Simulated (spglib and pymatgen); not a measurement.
# Fe₉Co₇: a form to analyse

```yaml
crystal:
  lattice:
    - [5.67309, 0.00000, 0.00000]
    - [0.00000, 5.67309, 0.00000]
    - [0.00000, 0.00000, 5.67309]
  atoms:
    - { symbol: Fe, position: [0.74958, 0.74958, 0.74958] }
    - { symbol: Fe, position: [0.25042, 0.25042, 0.25042] }
    - { symbol: Fe, position: [0.25042, 0.74958, 0.74958] }
    - { symbol: Fe, position: [0.74958, 0.25042, 0.25042] }
    - { symbol: Fe, position: [0.25042, 0.25042, 0.74958] }
    - { symbol: Fe, position: [0.74958, 0.74958, 0.25042] }
    - { symbol: Fe, position: [0.74958, 0.25042, 0.74958] }
    - { symbol: Fe, position: [0.25042, 0.74958, 0.25042] }
    - { symbol: Fe, position: [0.00000, 0.00000, 0.00000] }
    - { symbol: Co, position: [0.00000, 0.50000, 0.50000] }
    - { symbol: Co, position: [0.50000, 0.00000, 0.50000] }
    - { symbol: Co, position: [0.50000, 0.50000, 0.00000] }
    - { symbol: Co, position: [0.50000, 0.00000, 0.00000] }
    - { symbol: Co, position: [0.00000, 0.50000, 0.00000] }
    - { symbol: Co, position: [0.00000, 0.00000, 0.50000] }
    - { symbol: Co, position: [0.50000, 0.50000, 0.50000] }
```

Problem. Compute the reciprocal basis b1, b2, b3 (a_i·b_j = 2π δ_ij).

Solution. rows in 1/Å:
```
1.1075  0.0000  0.0000
0.0000  1.1075  0.0000
0.0000  0.0000  1.1075
```

Zone volume 1.359 Å⁻³.

Problem. How many irreducible k-points remain of a Γ-centred 6×6×6 mesh, with time reversal?

Solution. 20 of 216.

Coordinates from mp-601842 of the Materials Project (computed, not measured). Analysis: spglib and pymatgen, 0.01 Å.
